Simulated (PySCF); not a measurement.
Gas-phase reaction: B(CH₃)₃ + 2 BH₂ ⇌ 3 BH₃ + C₃H₄ (propyne)

Computed with PySCF and rigid-rotor harmonic-oscillator thermochemistry at 1 bar. S°(298 K) at PBE0/def2-TZVP differs from the NASA 1993 table for BH₂ (+14 J/mol/K); whether the harmonic model or the table's entry is off was not settled. † marks an energy on the PBE0/def2-TZVP geometry and frequencies; other levels use their own. 6-31G* has spherical d functions here. Open shells (unrestricted): BH₂ (multiplicity 2); the rest are closed-shell singlets. B3LYP is the form with VWN-RPA correlation. Methyl groups turn as free rotors in B(CH₃)₃. The harmonic model lacks anharmonicity and excited electronic states, which grow with temperature; levels with a mode under 35 cm⁻¹ are left out.

| level | ΔE electronic, kJ | ΔH°(298 K), kJ | ΔS°(298 K), J/K | ΔG°(2000 K), kJ |
|---|---|---|---|---|
| B3LYP/def2-TZVP† | -37 | -50 | 106 | -265 |
| HF/6-31G* | 21 | 6 | 105 | -208 |
| HF/def2-TZVP† | 17 | 3 | 106 | -211 |
| LDA/def2-TZVP† | 37 | 24 | 106 | -190 |
| ωB97X-V/def2-TZVP† | -15 | -29 | 106 | -243 |
ΔH° is lowest at B3LYP/def2-TZVP† and highest at LDA/def2-TZVP†. No reference value is set beside these.
